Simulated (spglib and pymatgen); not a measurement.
Space group P2₁/c (No. 14); a = 6.444 Å, b = 7.017 Å, c = 8.198 Å, α = γ = 90.00°, β = 126.34°

| atom | site | symmetry | x | y | z |
|---|---|---|---|---|---|
| Pr | 4e | 1 | 0.1816 | 0.1582 | 0.2818 |
| P | 4e | 1 | 0.6906 | 0.1626 | 0.3034 |
| O | 4e | 1 | 0.4150 | 0.2130 | 0.1260 |
| O | 4e | 1 | 0.3333 | 0.6058 | 0.0273 |
| O | 4e | 1 | 0.1936 | 0.5059 | 0.2506 |
| O | 4e | 1 | 0.1180 | 0.8316 | 0.1193 |

### Question
Do the factor-group analysis of the Γ-point phonons.

### Answer
Point group 2/m, 24 atoms in the primitive cell, 72 modes. Γ = 18Ag + 18Bg + 18Au + 18Bu. Acoustic: Au + 2Bu. IR active: 17Au + 16Bu. Raman active: 18Ag + 18Bg. Silent: none. (Labels as in phonopy's character tables, standard setting.)

Coordinates from mp-4589 of the Materials Project (computed, not measured). (spglib and pymatgen; tolerance 0.01 Å.)
